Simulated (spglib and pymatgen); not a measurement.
```cif
data_Na16O48Se16
_chemical_formula_sum 'Na16 Se16 O48'
_space_group_name_H-M_alt 'C2/c'
_space_group_IT_number 15
_space_group_name_Hall '-C 2yc'
_cell_length_a 22.70475
_cell_length_b 6.48512
_cell_length_c 10.87839
_cell_angle_alpha 90.000
_cell_angle_beta 90.833
_cell_angle_gamma 90.000
loop_
_atom_site_label
_atom_site_type_symbol
_atom_site_symmetry_multiplicity
_atom_site_Wyckoff_symbol
_atom_site_fract_x
_atom_site_fract_y
_atom_site_fract_z
_atom_site_occupancy
Na1 Na 8 f 0.22460 0.00770 0.14760 1
Na2 Na 8 f 0.36690 0.27430 0.12890 1
Se1 Se 8 f 0.32970 0.06200 0.41740 1
Se2 Se 8 f 0.06270 0.09840 0.61080 1
O1 O 8 f 0.18990 0.30240 0.46100 1
O2 O 8 f 0.18320 0.31370 0.05610 1
O3 O 8 f 0.29710 0.14490 0.28700 1
O4 O 8 f 0.42990 0.48810 0.02540 1
O5 O 8 f 0.11620 0.01100 0.70320 1
O6 O 8 f 0.09470 0.59290 0.10180 1
```

How many optical modes are there at Γ, of which symmetry, and which show in IR and Raman spectra?

Point group 2/m, 40 atoms in the primitive cell, 120 modes. Γ = 30Ag + 30Bg + 30Au + 30Bu. Acoustic: Au + 2Bu. IR active: 29Au + 28Bu. Raman active: 30Ag + 30Bg. Silent: none. (Labels as in phonopy's character tables, standard setting.)

Coordinates from mp-728664 of the Materials Project (computed, not measured). Worked out with spglib and pymatgen to 0.01 Å.
